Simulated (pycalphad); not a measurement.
Phase fractions of Mg-0.4296Al-12.67Cu (wt.%)

Computed with pycalphad from the COST 507 light-alloy database (1999), at 1 atm. The data set is of 1999 and partly superseded. Amounts are mole fractions of atoms. Diffusion is slow at the low end, where real alloys seldom reach equilibrium.

```csv
T (K),liquid,hcp,CUMG2,LAVES_C15
900,1.000,-,-,-
875,0.993,0.007,-,-
850,0.665,0.335,-,-
825,0.506,0.494,-,-
800,0.413,0.587,-,-
775,0.352,0.648,-,-
750,-,0.851,0.130,0.019
725,-,0.851,0.130,0.019
700,-,0.851,0.130,0.019
675,-,0.850,0.130,0.019
650,-,0.850,0.130,0.020
625,-,0.850,0.130,0.020
600,-,0.850,0.130,0.020
575,-,0.850,0.130,0.020
550,-,0.850,0.130,0.020
525,-,0.850,0.131,0.020
500,-,0.850,0.131,0.020
475,-,0.849,0.131,0.020
450,-,0.849,0.131,0.020
425,-,0.849,0.131,0.020
400,-,0.849,0.132,0.019
375,-,0.849,0.132,0.019
350,-,0.849,0.132,0.019
```

Database names, with the compositions (at.%) that they take in these runs: CUMG2: Mg 67 Cu 33; LAVES_C15: Cu 45-47 Mg 33 Al 19-22.
